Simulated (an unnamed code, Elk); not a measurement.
# How InF (model structure) absorbs and reflects light

Aim: the dielectric function of InF (model structure), and the optical constants that follow from it. The cell was made here by substitution or stacking, whether or not such a phase is known. It was built so: All Cl replaced by F in the Cmc2_1 structure of InCl. The cell is first relaxed with the unnamed code.

Calculated with Elk 11.2.3 (patched build); DFT, PBE, all-electron APW+lo, Dirac cores, scalar-relativistic bands, independent-particle optical response without local fields.

Most raw output is cut from this account.

## 1. The starting structure

Symmetry: Cmc2_1, No. 36, orthorhombic system. Conventional cell: a = 3.679 Å, b = 10.375 Å, c = 3.790 Å, α = 90.00°, β = 90.00°, γ = 90.00°. Nearest to In lie 1 F at 2.40 Å. Nearest to F lie 1 In at 2.40 Å. All Cl replaced by F in the Cmc2_1 structure of InCl. Farther neighbours and most contacts between anions are not listed.

As a file:

```cif
data_structure
_symmetry_space_group_name_H-M 'Cmc2_1'
_symmetry_Int_Tables_number 36
_cell_length_a 3.6792
_cell_length_b 10.3751
_cell_length_c 3.7899
_cell_angle_alpha 90.000
_cell_angle_beta 90.000
_cell_angle_gamma 90.000
_cell_volume 144.67
loop_
_atom_site_label
_atom_site_type_symbol
_atom_site_symmetry_multiplicity
_atom_site_Wyckoff_symbol
_atom_site_fract_x
_atom_site_fract_y
_atom_site_fract_z
_atom_site_occupancy
In1 In 4 a 0.50000 0.88638 0.75010 1
F1 F 4 a 0.50000 0.65554 0.76590 1
```

## 2. Relaxation

The structure was built or cut out here, so it is relaxed before any spectrum is computed.

This step: DFT, PBE, plane-wave PAW, default files, scalar-relativistic, relaxation (unnamed code).

Contents of input.yaml:

```yaml
crystal:
  lattice:
    - [1.83960497, -5.18753026, 0.0]
    - [1.83960497, 5.18753026, 0.0]
    - [0.0, 0.0, 3.78989226]
  atoms:
    - { symbol: In, position: [0.613621, 0.386379, 0.750097] }
    - { symbol: In, position: [0.386379, 0.613621, 0.250097] }
    - { symbol: F, position: [0.844461, 0.155539, 0.765903] }
    - { symbol: F, position: [0.155539, 0.844461, 0.265903] }
kpoints:
  mp_grid: { grid: [7, 7, 6] }
scf:
  occupations: { method: fermi_dirac, width: 0.05 }
hamiltonian:
  xc: pbe
output:
  forces: true
  stress: true
relax:
  f_tol: 0.02
  max_steps: 50
  cell: {}
```

On the command line:

```
dft run input.yaml --threads 4 --pin off --max-ram 8192MiB --backend cpu --events-out ev --progress --plain --runs-dir out
```

Wall time 2.6 min (4 threads of Arm Neoverse N1, shared host); peak memory 0.49 GiB.

Step by step (22 of 31):

| step | energy less that of the first step (eV) | largest force component (eV/Å) | pressure (GPa) | volume (Å³) |
| --- | --- | --- | --- | --- |
| 1 | 0.0000 | 0.4548 | 5.96 | 72.33 |
| 2 | -0.2248 | 0.2125 | 1.64 | 79.61 |
| 4 | -0.3091 | 0.0308 | -0.43 | 83.75 |
| 5 | -0.3129 | 0.0298 | -0.19 | 83.28 |
| 7 | -0.3280 | 0.0659 | -0.27 | 83.92 |
| 8 | -0.3442 | 0.0234 | -0.01 | 84.51 |
| 10 | -0.3466 | 0.0029 | -0.07 | 85.09 |
| 11 | -0.3470 | 0.0031 | 0.03 | 84.85 |
| 12* | -0.4456 | 0.0053 | 1.67 | 84.85 |
| 14 | -0.4728 | 0.0160 | 1.21 | 87.35 |
| 15 | -0.4855 | 0.0696 | 0.27 | 90.82 |
| 17 | -0.4822 | 0.0290 | 0.11 | 95.22 |
| 18 | -0.4826 | 0.0058 | -0.02 | 95.20 |
| 20 | -0.5307 | 0.0221 | 0.15 | 97.42 |
| 21 | -0.5282 | 0.0421 | -0.12 | 99.38 |
| 22 | -0.5286 | 0.0496 | 0.23 | 99.11 |
| 24* | -0.5398 | 0.0061 | 0.06 | 99.51 |
| 25 | -0.5399 | 0.0024 | 0.05 | 100.22 |
| 27 | -0.5382 | 0.0016 | 0.01 | 101.29 |
| 28* | -0.5419 | 0.0017 | 0.03 | 101.29 |
| 30 | -0.5412 | 0.0008 | 0.00 | 101.85 |
| 31* | -0.5422 | 0.0008 | 0.01 | 101.85 |

Relaxation steps marked * repeat the geometry before them on a plane-wave basis chosen anew for their cell, so energy and pressure can jump there. Other such steps can lie between the rows shown. Relaxation steps 13, 22 were tried and not accepted.

Forces are held to the 4 operations that the run works with; a distortion that breaks them can't arise in this run.

| cell as run | before | after | change |
| --- | --- | --- | --- |
| a (Å) | 5.504 | 6.885 | +25.1 % |
| b (Å) | 5.504 | 6.885 | +25.1 % |
| c (Å) | 3.790 | 4.197 | +10.8 % |
| γ (°) | 140.95 | 149.21 | +5.9 % |
| volume (Å³/atom) | 18.08 | 25.46 | +40.8 % |

The atoms that moved most (Å, as changes of fractional coordinates times the final cell):

| atom | dx | dy | dz | length |
| --- | --- | --- | --- | --- |
| F3 | 0.000 | 0.589 | 0.345 | 0.682 |
| F4 | 0.000 | -0.589 | 0.345 | 0.682 |
| In1 | 0.000 | -0.259 | -0.345 | 0.431 |
| In2 | 0.000 | 0.259 | -0.345 | 0.431 |

The relaxed structure:

```cif
data_structure
_symmetry_space_group_name_H-M 'P 1'
_symmetry_Int_Tables_number 1
_cell_length_a 6.8850
_cell_length_b 6.8850
_cell_length_c 4.1975
_cell_angle_alpha 90.000
_cell_angle_beta 90.000
_cell_angle_gamma 149.210
_cell_volume 101.85
loop_
_atom_site_label
_atom_site_type_symbol
_atom_site_fract_x
_atom_site_fract_y
_atom_site_fract_z
_atom_site_occupancy
In1 In 0.63311 0.36689 0.66797 1
In2 In 0.36689 0.63311 0.16797 1
F3 F 0.80011 0.19989 0.84803 1
F4 F 0.19989 0.80011 0.34803 1
```

The relaxation ends with a largest force component of 8.1e-4 eV/Å and a pressure of 0.01 GPa.

## 3. Ground state

First the ground state: is it a metal or has it a gap?

This step: DFT, PBE, all-electron APW+lo, Dirac cores, scalar-relativistic bands, ground state (Elk 11.2.3 (patched build)).

Contents of elk.in:

```
tasks
  0
  120

xctype
  20

nempty
  14

lorbcnd
  .true.

rgkmax
  7.0

swidth
  0.0018375

maxscl
  100

epsengy
  1e-05

sppath
  './'

avec
  3.453947621783 -12.543909110093 0.000000000000
  3.453947621783 12.543909110093 0.000000000000
  0.000000000000 0.000000000000 7.932081551353

atoms
  2
  'In.in'
  2
  0.633111293700 0.366888706300 0.667972253600   0.000 0.000 0.000
  0.366888706300 0.633111293700 0.167972253600   0.000 0.000 0.000
  'F.in'
  2
  0.800108268100 0.199891731900 0.848027746400   0.000 0.000 0.000
  0.199891731900 0.800108268100 0.348027746400   0.000 0.000 0.000

ngridk
  9 9 8
```

On the command line:

```
OMP_NUM_THREADS=4 elk
```

Numbers from this step:

```
total energy           : -11966 Ha
Fermi energy           : 1.966 eV
DOS at the Fermi level : 1.92e-7 states/eV/cell
gap on the k-mesh      : 1.567 eV
direct gap on the mesh : 1.567 eV
```

There is a gap, 1.57 eV on this mesh (points off the mesh can give less), so no carriers' term is needed.

## 4. Independent particles

With the density converged, the vertical transitions are summed over the zone.

This step: DFT, PBE, all-electron APW+lo, Dirac cores, scalar-relativistic bands, independent-particle optical response without local fields (Elk 11.2.3 (patched build)).

elk.in: that of step 3 with these lines changed.

```diff
@@ -1,4 +1,8 @@
 tasks
-  0
-  120
+  121
+
+optcomp
+  1 1
+  2 2
+  3 3
 
@@ -17,9 +21,7 @@
 swidth
-  0.0018375
+  0.0055124
 
-maxscl
-  100
-
-epsengy
-  1e-05
+wplot
+  400 100 0
+  0.0 0.80849
```

On the command line:

```
OMP_NUM_THREADS=4 elk
```

This step gave:

| Item | Value |
| --- | --- |
| electronic dielectric constant ε∞, mean over x, y and z (by symmetry where fewer were run) | 5.100 |
| main peak of Im epsilon, first axis | 3.287 eV |
| centre of weight of the strongest loss peak in the window | 11.35 eV |

The Im ε has structure finer than the step of the table below, so its rows give means over 1 eV, whole bins alone (the curve runs from 0 to 21.9 eV). Peaks (eV: height): E ∥ x 3.3: 14.1; E ∥ y 3.7: 9.05; E ∥ z 3.6: 10.6.

Values under the direct gap are tails of Lorentzian lines. The Im ε by photon energy; means over each step:

| photon energy (eV) | E ∥ x | E ∥ y | E ∥ z |
| --- | --- | --- | --- |
| 1 | 0.130 | 0.143 | 0.0806 |
| 2 | 0.768 | 0.836 | 0.343 |
| 3 | 8.77 | 4.14 | 4.36 |
| 4 | 5.80 | 7.53 | 8.05 |
| 5 | 2.87 | 3.81 | 2.89 |
| 6 | 1.64 | 2.27 | 1.90 |
| 7 | 1.88 | 2.17 | 1.68 |
| 8 | 1.51 | 1.72 | 1.47 |
| 9 | 1.61 | 1.18 | 1.21 |
| 10 | 1.18 | 0.838 | 0.805 |
| 11 | 0.856 | 0.817 | 0.804 |
| 12 | 0.466 | 0.624 | 0.571 |
| 13 | 0.359 | 0.385 | 0.379 |
| 14 | 0.439 | 0.416 | 0.383 |
| 15 | 0.472 | 0.488 | 0.515 |
| 16 | 0.642 | 0.606 | 0.761 |
| 17 | 0.610 | 0.584 | 0.751 |
| 18 | 0.548 | 0.552 | 0.635 |
| 19 | 0.537 | 0.523 | 0.626 |
| 20 | 0.513 | 0.538 | 0.630 |
| 21 | 0.405 | 0.464 | 0.444 |

Table of Re ε by photon energy:

| photon energy (eV) | E ∥ x | E ∥ y | E ∥ z |
| --- | --- | --- | --- |
| 0.0 | 5.51 | 5.04 | 4.75 |
| 0.5 | 5.60 | 5.10 | 4.80 |
| 1.0 | 5.87 | 5.34 | 4.98 |
| 1.5 | 6.44 | 5.88 | 5.33 |
| 2.0 | 7.38 | 6.07 | 5.90 |
| 2.5 | 9.67 | 6.96 | 7.13 |
| 3.0 | 10.8 | 9.00 | 10.4 |
| 3.5 | 0.126 | 6.24 | 6.31 |
| 4.0 | -1.90 | 1.13 | -0.0346 |
| 4.5 | 0.219 | -0.142 | -1.60 |
| 5.0 | -1.82 | -0.560 | -0.484 |
| 5.5 | 0.0755 | -0.157 | -0.0413 |
| 6.0 | 0.984 | 0.565 | 0.141 |
| 6.5 | 0.788 | 0.522 | 0.511 |
| 7.0 | 0.315 | 0.352 | 0.627 |
| 7.5 | 0.472 | 0.147 | 0.391 |
| 8.0 | 0.824 | 0.258 | 0.569 |
| 8.5 | 0.725 | 0.0135 | 0.477 |
| 9.0 | 0.438 | 0.165 | 0.332 |
| 9.5 | 0.291 | 0.189 | 0.357 |
| 10.0 | 0.178 | 0.411 | 0.499 |
| 10.5 | 0.320 | 0.519 | 0.669 |
| 11.0 | 0.247 | 0.567 | 0.650 |
| 11.5 | 0.262 | 0.514 | 0.528 |
| 12.0 | 0.438 | 0.395 | 0.574 |
| 12.5 | 0.568 | 0.535 | 0.638 |
| 13.0 | 0.726 | 0.678 | 0.814 |
| 13.5 | 0.854 | 0.808 | 0.883 |
| 14.0 | 0.904 | 0.871 | 1.02 |
| 14.5 | 0.891 | 0.915 | 1.05 |
| 15.0 | 0.981 | 1.00 | 1.22 |
| 15.5 | 1.01 | 0.979 | 1.17 |
| 16.0 | 1.03 | 0.995 | 1.14 |
| 16.5 | 0.826 | 0.865 | 0.958 |
| 17.0 | 0.850 | 0.842 | 0.828 |
| 17.5 | 0.811 | 0.870 | 0.831 |
| 18.0 | 0.799 | 0.817 | 0.824 |
| 18.5 | 0.823 | 0.826 | 0.826 |
| 19.0 | 0.804 | 0.831 | 0.824 |
| 19.5 | 0.786 | 0.842 | 0.807 |
| 20.0 | 0.786 | 0.814 | 0.717 |
| 20.5 | 0.715 | 0.777 | 0.649 |
| 21.0 | 0.694 | 0.680 | 0.598 |
| 21.5 | 0.737 | 0.722 | 0.681 |

Table of refractive index n and extinction k by photon energy:

| photon energy (eV) | n, E ∥ x | k, E ∥ x | n, E ∥ y | k, E ∥ y |
| --- | --- | --- | --- | --- |
| 0 | 2.35 | 0 | 2.24 | 0 |
| 2 | 2.72 | 0.139 | 2.47 | 0.173 |
| 4 | 1.11 | 1.77 | 2.10 | 1.81 |
| 6 | 1.18 | 0.639 | 1.18 | 0.911 |
| 8 | 1.11 | 0.647 | 1.04 | 0.903 |
| 10 | 0.811 | 0.693 | 0.826 | 0.521 |
| 12 | 0.732 | 0.313 | 0.749 | 0.408 |
| 14 | 0.977 | 0.226 | 0.958 | 0.217 |
| 16 | 1.06 | 0.313 | 1.04 | 0.305 |
| 18 | 0.937 | 0.282 | 0.948 | 0.284 |
| 20 | 0.929 | 0.279 | 0.948 | 0.290 |

The reflectivity at normal incidence has structure finer than the step of the table below, so its rows give means over 0.5 eV, whole bins alone (the curve runs from 0 to 21.9 eV). Peaks (eV: height): E ∥ x 3.74: 54.3, 5.06: 42.5, 6.93: 16.2, 9.74: 15.5; E ∥ y 4.29: 35.8; E ∥ z 4.35: 41.0.

Table of reflectivity at normal incidence by photon energy; means over each step:

| photon energy (eV) | E ∥ x (%) | E ∥ y (%) | E ∥ z (%) |
| --- | --- | --- | --- |
| 0.5 | 16.5 | 15.0 | 14.0 |
| 1.0 | 17.3 | 15.7 | 14.6 |
| 1.5 | 19.0 | 17.3 | 15.7 |
| 2.0 | 21.6 | 18.1 | 17.5 |
| 2.5 | 27.3 | 20.9 | 21.0 |
| 3.0 | 36.9 | 27.2 | 29.1 |
| 3.5 | 47.7 | 33.4 | 36.2 |
| 4.0 | 41.5 | 35.0 | 39.0 |
| 4.5 | 26.2 | 32.2 | 38.5 |
| 5.0 | 38.5 | 30.3 | 27.8 |
| 5.5 | 19.0 | 24.1 | 21.2 |
| 6.0 | 9.15 | 16.8 | 17.6 |
| 6.5 | 13.9 | 16.4 | 12.5 |
| 7.0 | 15.3 | 17.7 | 12.1 |
| 7.5 | 11.3 | 17.1 | 12.6 |
| 8.0 | 9.02 | 16.7 | 11.1 |
| 8.5 | 11.9 | 17.3 | 11.8 |
| 9.0 | 12.4 | 14.4 | 11.7 |
| 9.5 | 14.1 | 12.4 | 9.88 |
| 10.0 | 13.8 | 8.39 | 6.64 |
| 10.5 | 10.8 | 6.64 | 4.90 |
| 11.0 | 11.7 | 6.51 | 5.46 |
| 11.5 | 10.1 | 6.95 | 5.59 |
| 12.0 | 5.48 | 6.99 | 4.31 |
| 12.5 | 3.11 | 3.96 | 2.59 |
| 13.0 | 1.56 | 2.02 | 1.27 |
| 13.5 | 1.26 | 1.35 | 0.994 |
| 14.0 | 1.34 | 1.26 | 0.807 |
| 14.5 | 1.30 | 1.21 | 1.02 |
| 15.0 | 1.34 | 1.44 | 1.45 |
| 15.5 | 1.52 | 1.65 | 2.20 |
| 16.0 | 2.32 | 2.13 | 2.83 |
| 16.5 | 2.96 | 2.51 | 3.62 |
| 17.0 | 2.31 | 2.24 | 3.47 |
| 17.5 | 2.61 | 2.19 | 2.96 |
| 18.0 | 2.23 | 2.14 | 2.72 |
| 18.5 | 1.99 | 1.99 | 2.51 |
| 19.0 | 2.24 | 1.97 | 2.66 |
| 19.5 | 2.23 | 2.06 | 3.05 |
| 20.0 | 2.26 | 2.21 | 3.47 |
| 20.5 | 2.40 | 2.53 | 3.65 |
| 21.0 | 2.01 | 2.37 | 2.99 |
| 21.5 | 1.52 | 1.92 | 2.05 |

The loss function −Im 1/ε at q → 0 has structure finer than the step of the table below, so its rows give means over 0.5 eV, whole bins alone (the curve runs from 0 to 21.9 eV). Peaks (eV: height): E ∥ x 5.50: 0.819, 11.44: 1.46, 20.79: 0.673; E ∥ y 9.57: 1.07, 12.05: 1.15, 20.79: 0.724; E ∥ z 9.79: 0.965, 11.50: 0.912, 20.79: 0.897.

Values under the direct gap are tails of Lorentzian lines. The loss function −Im 1/ε at q → 0 by energy loss; means over each step:

| energy loss (eV) | E ∥ x | E ∥ y | E ∥ z |
| --- | --- | --- | --- |
| 0.5 | 0.00163 | 0.00168 | 0.00145 |
| 1.0 | 0.00349 | 0.00402 | 0.00307 |
| 1.5 | 0.00641 | 0.0132 | 0.00544 |
| 2.0 | 0.0127 | 0.0230 | 0.00923 |
| 2.5 | 0.0186 | 0.0225 | 0.0127 |
| 3.0 | 0.0440 | 0.0377 | 0.0294 |
| 3.5 | 0.0754 | 0.0763 | 0.0732 |
| 4.0 | 0.202 | 0.126 | 0.121 |
| 4.5 | 0.273 | 0.195 | 0.206 |
| 5.0 | 0.277 | 0.259 | 0.358 |
| 5.5 | 0.702 | 0.383 | 0.434 |
| 6.0 | 0.476 | 0.434 | 0.525 |
| 6.5 | 0.394 | 0.422 | 0.568 |
| 7.0 | 0.514 | 0.437 | 0.510 |
| 7.5 | 0.594 | 0.530 | 0.581 |
| 8.0 | 0.526 | 0.546 | 0.597 |
| 8.5 | 0.489 | 0.708 | 0.638 |
| 9.0 | 0.594 | 0.823 | 0.774 |
| 9.5 | 0.639 | 1.01 | 0.912 |
| 10.0 | 0.860 | 0.962 | 0.907 |
| 10.5 | 0.937 | 0.889 | 0.754 |
| 11.0 | 1.04 | 0.846 | 0.762 |
| 11.5 | 1.39 | 0.927 | 0.884 |
| 12.0 | 1.13 | 1.12 | 0.877 |
| 12.5 | 0.811 | 0.925 | 0.708 |
| 13.0 | 0.534 | 0.623 | 0.471 |
| 13.5 | 0.457 | 0.484 | 0.399 |
| 14.0 | 0.446 | 0.445 | 0.315 |
| 14.5 | 0.433 | 0.415 | 0.316 |
| 15.0 | 0.401 | 0.402 | 0.294 |
| 15.5 | 0.397 | 0.430 | 0.362 |
| 16.0 | 0.442 | 0.455 | 0.407 |
| 16.5 | 0.572 | 0.538 | 0.513 |
| 17.0 | 0.545 | 0.541 | 0.589 |
| 17.5 | 0.583 | 0.534 | 0.586 |
| 18.0 | 0.578 | 0.551 | 0.583 |
| 18.5 | 0.540 | 0.535 | 0.564 |
| 19.0 | 0.572 | 0.536 | 0.578 |
| 19.5 | 0.589 | 0.542 | 0.616 |
| 20.0 | 0.601 | 0.575 | 0.706 |
| 20.5 | 0.654 | 0.629 | 0.790 |
| 21.0 | 0.616 | 0.665 | 0.778 |
| 21.5 | 0.531 | 0.598 | 0.630 |

Optical constants at common wavelengths, from n + ik = √ε:

| wavelength (nm) | n x | k x | R (%) x | 1/α x | n y | k y | R (%) y | 1/α y |
| --- | --- | --- | --- | --- | --- | --- | --- | --- |
| 1064 | 2.45 | 0.031 | 17.7 | 2.7 µm | 2.34 | 0.033 | 16.1 | 2.6 µm |
| 800 | 2.55 | 0.055 | 19.1 | 1.2 µm | 2.44 | 0.106 | 17.6 | 603 nm |
| 633 | 2.71 | 0.132 | 21.3 | 381 nm | 2.46 | 0.166 | 18.0 | 303 nm |
| 405 | 3.57 | 1.386 | 37.4 | 23 nm | 3.12 | 0.628 | 28.1 | 51 nm |
| 365 | 2.89 | 2.379 | 44.4 | 12 nm | 3.01 | 1.337 | 32.6 | 22 nm |
| 308 | 1.11 | 1.709 | 39.8 | 14 nm | 2.07 | 1.804 | 34.7 | 14 nm |
| 193 | 1.32 | 0.868 | 13.9 | 18 nm | 1.17 | 0.947 | 16.5 | 16 nm |

Below the direct gap, k and the depth come from the tails of the Lorentzian lines, not from transitions.

Rows near the edge hang on the gap, which this functional as a rule makes too small, and phonon-assisted absorption is left out.

## 5. Outcome

```yaml
electronic_dielectric_constant_eps_infinity_mean_over_x_y_and_z_by_symmetry_where_fewer_were_run_independent_particles: 5.10
main_peak_of_im_epsilon_first_axis: 3.29 eV
centre_of_weight_of_the_strongest_loss_peak_in_the_window_first_axis: 11.3 eV
```

What this shows: At this level (PBE, independent particles) InF has a mean ε∞ = 5.10 and n = 2.39 at 1550 nm (E ∥ x), and Im ε peaks at 3.3 eV (E ∥ x). The cell grew by 40.8 % in volume. On the mesh the gap is 1.57 eV and the least direct gap 1.57 eV. Distinct maxima of Im ε, read by a parabola through the highest points, lie at 3.29 eV (14), 4.78 eV (4.6) and 6.46 eV (2.3) for E ∥ x. The static values by axis are 5.51 (x), 5.04 (y), 4.75 (z). Excitons and phonon-assisted transitions are missing, and so are local fields; PBE gaps are as a rule too small, which pulls the onset down and ε∞ up. Spin-orbit coupling is left out although heavy atoms are present. The sum runs over mesh points, so small or evenly spaced maxima can still be ripples of the mesh. The cell grew by 41 % in the relaxation, which can come from the guessed start or, where layers or molecules are weakly bound, from the missing dispersion term; a larger cell lowers ε. Besides steps told in other documents, this task had 3 steps that ran out of time; those not told in a step above aren't shown.

[Machine, clock and banner lines and Python warnings are left out of the logs.]

[Logs are printed without paths, hosts, clocks, repeated set-up lines and the standing remarks that a program may print on its own settings, such as how far it seeks lower states.]

[Hosts, paths, dates, database ids (printed as entryN), source tags and the programs' standing remarks are cut or masked in the printed files.]
